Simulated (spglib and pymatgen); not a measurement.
# Nd₂Tc₂O₇ structure problem

```cif
data_Nd16O56Tc16
_chemical_formula_sum 'Nd16 Tc16 O56'
_space_group_name_H-M_alt 'Fd-3m :1'
_space_group_IT_number 227
_space_group_name_Hall 'F 4d 2 3 -1d'
_cell_length_a 10.45195
_cell_length_b 10.45195
_cell_length_c 10.45195
_cell_angle_alpha 90.000
_cell_angle_beta 90.000
_cell_angle_gamma 90.000
loop_
_atom_site_label
_atom_site_type_symbol
_atom_site_symmetry_multiplicity
_atom_site_Wyckoff_symbol
_atom_site_fract_x
_atom_site_fract_y
_atom_site_fract_z
_atom_site_occupancy
Nd1 Nd 16 c 0.12500 0.12500 0.12500 1
Tc1 Tc 16 d 0.62500 0.62500 0.62500 1
O1 O 48 f 0.00000 0.00000 0.29390 1
O2 O 8 a 0.00000 0.00000 0.00000 1
```

**Question.** List the strongest reflections for Ag Kα radiation (λ = 0.560885 Å).

**Answer.** Simulated powder pattern, Ag Kα, λ = 0.560885 Å (kinematic, ideal powder, no thermal factors, no anomalous dispersion; the 30 strongest lines at most, above 1 %, up to 2θ = 30°):

```
2θ (°)  I/Imax (%)          hkl
------  ----------  -----------
5.33           2.2        (111)
10.67          100        (222)
12.32           33        (400)
13.43          4.8        (331)
16.03          1.9  (511)+(333)
17.46           53        (440)
18.27          1.2        (531)
20.50           51        (622)
21.43           12        (444)
24.79          8.5        (800)
25.37          1.0        (733)
27.06           22        (662)
27.77           18        (840)
```

The structure is the DFT-relaxed one (GGA, GGA+U or r2SCAN) of Materials Project entry mp-1191821. Worked out with spglib and pymatgen to 0.01 Å.
